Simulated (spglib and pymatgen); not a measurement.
Space group C2/m (No. 12); a = 10.335 Å, b = 16.634 Å, c = 9.561 Å, α = γ = 90.00°, β = 115.78°

| atom | site | symmetry | x | y | z |
|---|---|---|---|---|---|
| Ta | 4i | m | 0.3873 | 0.0000 | 0.1306 |
| Ta | 8j | 1 | 0.1326 | 0.4136 | 0.1400 |
| Tl | 8j | 1 | 0.1102 | 0.1596 | 0.3266 |
| Cl | 4g | 2 | 0.0000 | 0.2925 | 0.0000 |
| Cl | 8j | 1 | 0.3046 | 0.3026 | 0.3224 |
| Cl | 8j | 1 | 0.2929 | 0.3956 | 0.0113 |
| Cl | 4i | m | 0.2440 | 0.0000 | 0.2942 |
| Cl | 4i | m | 0.1799 | 0.0000 | 0.6656 |
| Cl | 8j | 1 | 0.0242 | 0.3957 | 0.3216 |

Problem. Do the factor-group analysis of the Γ-point phonons.

Solution. Point group 2/m, 28 atoms in the primitive cell, 84 modes. Γ = 22Ag + 20Bg + 19Au + 23Bu. Acoustic: Au + 2Bu. IR active: 18Au + 21Bu. Raman active: 22Ag + 20Bg. Silent: none. (Labels as in phonopy's character tables, standard setting.)

Problem. State what symmetry allows for the dielectric, piezoelectric and elastic tensors.

Solution. 
```
Item                                                                                                        Result
------------------------  ----------------------------------------------------------------------------------------
Point group                                                                                                    2/m
Centre of inversion                                                                                            yes
Chiral (Sohncke) group                                                                                          no
Spontaneous polarisation                                                                                 forbidden
Dielectric tensor                                                       4 independent; non-zero ε11, ε22, ε33, ε13
Piezoelectric tensor                                                                                      all zero
Elastic tensor            13 independent; non-zero C11, C12, C13, C15, C22, C23, C25, C33, C35, C44, C46, C55, C66
```

(Cartesian frame: b along y, a along x; Voigt indices.)

Coordinates from mp-1208444 of the Materials Project (computed, not measured). Worked out with spglib and pymatgen to 0.01 Å.
